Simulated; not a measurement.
Dissociation curve of SMILES O=CO. The O1–H5 bond (O1 also carries C; H5 carries nothing else) is pulled apart rigidly from the PBE0/def2-TZVP optimised geometry.

Calculation: FIC MRCISD+Q on CASSCF(2,2)/cc-pVTZ, frozen core run with an electronic-structure code.

Q: Relative to R = 0.97 Å, what are the energies at R = 0.87, 1.04, 1.75, 2.95 Å?

A: 6.7 kcal/mol at 0.87 Å, 2.7 kcal/mol at 1.04 Å, 85.8 kcal/mol at 1.75 Å, 118.7 kcal/mol at 2.95 Å.
